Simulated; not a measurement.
Worked example: self-consistent single point of ZnO (P6_3mc, 4 atoms in the cell) in the unnamed code

Method of the run: PBE0, PAW files made with PBE (plane waves; the unnamed code).

Input:

Input for the unnamed code:
```yaml
# ZnO
crystal:
  lattice:
    - [3.262278, 0.000000, 0.000000]
    - [-1.631139, 2.825215, 0.000000]
    - [0.000000, 0.000000, 5.262270]
  atoms:
    - { symbol: Zn, position: [0.666667, 0.333333, 0.500590] }
    - { symbol: Zn, position: [0.333333, 0.666667, 0.000590] }
    - { symbol: O, position: [0.666667, 0.333333, 0.879720] }
    - { symbol: O, position: [0.333333, 0.666667, 0.379720] }
basis:
  ecutwfc: 420.0
kpoints:
  mp_grid:
    grid: [6, 6, 3]
hamiltonian:
  xc: pbe0
  pseudopotentials:
    paw: { folder: ./paw }
    kind: paw
scf:
  occupations:
    method: fixed
output:
  forces: true
  eigenvalues: true
  stress: true
```

Output, abridged:

```
WARN the atoms were moved onto the symmetric positions of the space group found under crystal.symmetry.tolerance 1.0e-5 (fractional …
WARN output.stress: scf.convergence.dr2_threshold = 1e-7 eV (the SCF's general default) is looser than the 4e-10 eV advised for a printed stress (1e-10 eV for …
WARN output.stress: scf.exx.energy_threshold = 1e-6 eV is looser than the 4e-8 eV advised for a stress under a hybrid functional (1e-8 eV for each atom of the …
WARN dft: RAYON_NUM_THREADS=1 ignored (pool sized by the plan → 1); use --threads N
Pseudopotentials: kind: paw
Pseudopotential: Zn, paw, valence charge 12
Pseudopotential: O, paw, valence charge 6
davidson cushion auto → on  (no smearing: the cushion is to keep the highest requested band from converging to the state above it …
Crystal: 4 atoms, lattice volume = 48.500 Å³
Basis set: ecut = 420 eV, 965 PW (Γ), exchange–correlation on 48×48×72 points (8 copies of the dense FFT grid, shifted against one another)
Bands: 22, of which v1, the nominal top of the filled ones, is band 18 counted from 1 (17 counted from 0)
Symmetry: 12 space group operations
Space group: P63mc (ITA 186), of the structure as read, at distance tolerance 3.6e-5 Å
k-points: 14 of 108 (time reversal used)
PAW frozen core: Zn, regenerated for the run's functional, and the local potential with it
PAW frozen core: O, regenerated for the run's functional, and the local potential with it
Initial density: superposition of atomic densities (chi_scale 0.1, normalization cell, long waves kept (reshape's long-wave potential 0.00 eV rms))
Initial wavefunctions: pseudopotential atomic-orbital guess
Eigensolver: davidson
Functional: x = pbe(κ = 0.804, μ = 0.2195149727645171), c = pbe(β = 0.06672455060314922), warm-up for x = 0.75 pbe(κ = 0.804, μ = 0.2195149727645171) + 0.25 exact, c = pbe(β = 0.06672455060314922)
   [... inner SCF lines left out ...]
SCF 1 stopped early in 8 iterations: F = -7773.703861 eV  dr2 = 1.21e-7
Functional: x = 0.75 pbe(κ = 0.804, μ = 0.2195149727645171) + 0.25 exact, c = pbe(β = 0.06672455060314922)
Exchange kernel: α = 0.2500, full range, Wigner–Seitz truncation, v(0) = 10367.3345 eV·Å³, q-mesh 6×6×3, nearest image of the exchange supercell L = 15.79 Å, …
SCF 2 stopped early in 6 iterations: F = -7773.748971 eV  dr2 = 8.27e-6
hybrid outer 1: dexx = +3.317e-2 eV, tail = 1.31e-4 eV
Exchange kernel: α = 0.2500, full range, Wigner–Seitz truncation, v(0) = 10367.3345 eV·Å³, q-mesh 6×6×3, nearest image of the exchange supercell L = 15.79 Å, …
SCF 3 converged in 5 iterations: F = -7773.747906 eV  dr2 = 4.39e-9
hybrid outer 2: dexx = +1.313e-6 eV, tail = 6.22e-8 eV, Δε = 8.24e-3 eV (about 2.69e-4 eV left of the loop's levels), ΔF = 3.94e-4 eV/Å (tail 2.63e-4)
hybrid SCF converged: 2 outer / 11 inner (+8 warm-up), last move |dexx| = 1.31e-6 eV, tail = 6.22e-8 eV
Stability not checked (fock_operator)
Free energy (F): -7773.747906 eV
Frozen-core exchange: fock
Harris-Foulkes:  -7773.747906 eV  (|F-HF|=4.11e-9)
Internal energy: -7773.747906 eV  (E = F + TS)
E sigma→0 (E₀):  -7773.747906 eV
Fermi energy:    5.243168 eV
--- Per-component energies (eV) ---
  E_band       = -32.811830
  E_kinetic    = 629.319174
  E_local      = -4491.691404  (includes V_loc(G=0)·N_el)
  E_nonlocal   = 1766.133905
  E_hartree    = 1697.103974
  E_xc         = -229.378537
  E_vxc        = -217.604618  (∫ρ·V_xc dr)
  E_exx        = -137.593700  (= α·E_x^exact, valence–valence)
  E_paw        = -4064.456782  (= ΣΔE_a)
  E_vpaw       = -837.990993  (= ΣTr[D̂ρ^β])
  E_aug_tail   = 0.001025  (compensation charges beyond the density's cutoff)
  E_ewald      = -2944.295589
  E_core_change = 1.110029  (= ΣΔE_core)
  E_smearing   = -0.000000  (= −TS)
  E_closure    = -0.000000  (closes the sum)
  Σ components = -7773.747906   (vs F -7773.747906, Δ=-9.09e-13)
--- Forces (eV/Å), atoms counted from 1 ---
  atom   1  Zn    -0.00000000     0.00000000    -0.01375959
  atom   2  Zn     0.00000000    -0.00000000    -0.01375959
  atom   3  O      0.00000000    -0.00000000     0.01375245
  atom   4  O     -0.00000000     0.00000000     0.01375245
  max |Σ_I F_I| component: 1.43e-5 eV/Å
--- Stress (GPa, compression-positive) ---
       -2.287408       0.000000      -0.000000
        0.000000      -2.287408       0.000000
       -0.000000       0.000000      -2.540932
  P = ⅓ Tr σ = -2.3719 GPa (-23.719 kbar)
  The stress holds the Pulay correction. Without it, at fixed plane waves, as pw.x and ABINIT print it: P = -2.8579 GPa
--- Band table (eV; the first three rows and the last of 14) ---
  k-point 0: bands = ["-14.1198", "-13.3833", "-1.4175", "-1.4175", "-1.3879", "-1.2326", "-1.2326", "-0.5955", "-0.4418", "-0.4418", "-0.2549", "-0.2549", "0.2488", "4.4085", "4.4085", "5.1713", "5.2432", "5.2432", "8.3947", "13.1452", "16.2014", "20.9666"]
  k-point 1: bands = ["-13.9425", "-13.5742", "-1.4453", "-1.3885", "-1.3885", "-1.2971", "-1.2971", "-1.2611", "-0.3810", "-0.3810", "-0.2868", "-0.2868", "1.7069", "3.7583", "4.6185", "4.6185", "5.0349", "5.0349", "10.0238", "12.1769", "17.0477", "19.5079"]
  k-point 2: bands = ["-13.9688", "-13.3183", "-1.4783", "-1.3390", "-1.3118", "-1.1959", "-1.1135", "-0.6222", "-0.4938", "-0.4438", "-0.2443", "-0.0451", "0.3973", "3.4264", "4.0428", "4.1126", "4.9683", "5.0391", "9.8348", "14.2220", "16.1231", "18.8001"]
  k-point 13: bands = ["-13.2418", "-13.2418", "-1.2770", "-1.1652", "-1.1652", "-0.8993", "-0.6019", "-0.6019", "-0.4570", "-0.4162", "0.0296", "0.0296", "1.1452", "1.1452", "1.7937", "2.8690", "3.7854", "3.7854", "15.6253", "15.8883", "15.8883", "15.9322"]
```

The run converged, with 19 iterations in all over 3 SCF loops.

The starting cell comes from a database of computed structures (which also holds hypothetical and non-ambient phases and stackings), without a prior relaxation at this level. Its lattice was rescaled by a random factor within 2.5 % of one. The unnamed code's pressure includes its estimate of the finite-basis (Pulay) stress.
